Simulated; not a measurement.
Input and output of a self-consistent single point for Ca3Zr (P1, 4 atoms in the cell) (unnamed code).

Method: PBE (plane waves, PAW; the unnamed code).

```
CELL_PARAMETERS angstrom
     -2.51356     2.51356     5.59880
      2.51356    -2.51356     5.59880
      2.51356     2.51356    -5.59880
ATOMIC_POSITIONS crystal
  Ca 0.51410 0.50084 0.00886
  Ca 0.73800 0.24891 0.48288
  Ca 0.24895 0.75511 0.51004
  Zr 0.99894 0.99514 0.99822
```

Reference input (self-consistent single point, DFT, PBE, plane waves, default PAW files): kpoints.mp_grid.grid = 6 6 8; kpoints.mp_grid.shift = 0.5 0.5 0.5; hamiltonian.xc = pbe; hamiltonian.pseudopotentials = {kind: paw} (the program's default PAW files); scf.occupations.method = cold; scf.occupations.width = 0.05 eV. This run's input differs from it in these lines:

Input for the unnamed code:
```diff
@@ -16,3 +16,3 @@
 scf:
-  occupations: { method: cold, width: 0.05 eV }
+  occupations: { method: cold, width: 0.3 eV }
 output:
```

Log, with long lists cut:

```
SCF iter   1: F=—  HF=-9632.656348 eV  |F-HF|=—  |Δ(HF+E_count)|=         —  Δρ=2.02e-3  dr2=1.09e-2  ethr=1.77e-3  ⟨swp⟩=6.3  Hψ=18557  notcnv=0
all-band conjugate gradients solve this SCF's bands
preconditioner: auto → Kerker (q_TF=auto, 2.228 Å⁻¹)
SCF iter   2: F=—  HF=-9632.657217 eV  |F-HF|=—  |Δ(HF+E_count)|=   8.69e-4  S|Δr|=    0.00e0  Δρ=1.03e-3  dr2=1.96e-3  ethr=2.61e-5  ⟨swp⟩=2.0  Hψ=5449  notcnv=0
SCF iter   3: F=—  HF=-9632.657398 eV  |F-HF|=—  |Δ(HF+E_count)|=   1.81e-4  S|Δr|=    0.00e0  Δρ=5.78e-4  dr2=4.48e-4  ethr=4.67e-6  ⟨swp⟩=2.0  Hψ=5686  notcnv=0
SCF iter   4: F=—  HF=-9632.657571 eV  |F-HF|=—  |Δ(HF+E_count)|=   1.74e-4  S|Δr|=    0.00e0  Δρ=1.53e-4  dr2=4.94e-5  ethr=1.07e-6  ⟨swp⟩=2.0  Hψ=4934  notcnv=0
SCF iter   5: F=—  HF=-9632.657417 eV  |F-HF|=—  |Δ(HF+E_count)|=   1.54e-4  S|Δr|=    0.00e0  Δρ=2.60e-5  dr2=8.92e-7  ethr=1.18e-7  ⟨swp⟩=2.0  Hψ=5032  notcnv=0
SCF iter   6: F=-9632.657418 eV  HF=-9632.657418 eV  |F-HF|=1.13e-8  |Δ(HF+E_count)|=   5.58e-7  S|Δr|=    0.00e0  Δρ=5.13e-6  dr2=6.02e-8  ethr=2.38e-10  ⟨swp⟩=6.3  Hψ=17611  notcnv=0
SCF 1 converged in 6 iterations: F = -9632.657418 eV  dr2 = 6.02e-8
Stability not checked (fill_not_monotonic)
Free energy (F): -9632.657418 eV
Internal energy: -9632.518735 eV  (E = F + TS)
E sigma→0 (E₀):  -9632.611190 eV
Entropy (-TS):   -0.138683 eV (-34.671 meV/atom)
Fermi energy:    6.652832 eV
--- Forces (eV/Å), atoms counted from 1 ---
  atom   1  Ca     0.01740634    -0.19069650    -0.08985339
  atom   2  Ca     0.11377135     0.26524309    -0.01519544
  atom   3  Ca    -0.16653587    -0.12725818     0.08928182
  atom   4  Zr     0.03535386     0.05272779     0.01576078
--- Stress (GPa, compression-positive) ---
       -0.234851       0.042521       0.085539
        0.042521      -0.175753      -0.116223
        0.085539      -0.116223      -1.749301
  P = ⅓ Tr σ = -0.7200 GPa (-7.200 kbar)
  The stress holds the Pulay correction. Without it, at fixed plane waves, as pw.x and ABINIT print it: P = -0.7269 GPa
```

The run converged in 6 iterations. Against the reference run the free energy falls by 14.3 meV/atom, the pressure goes from -0.92 to -0.72 GPa and the largest force goes from 0.277 to 0.289 eV/Å.

The starting cell was generated: these elements placed on a structure prototype, without a prior relaxation; it need not be a known phase or ordering of this composition. Its atoms were displaced at random. The unnamed code's pressure includes its estimate of the finite-basis (Pulay) stress.

Cost on one core of a shared machine: roughly 30 s.
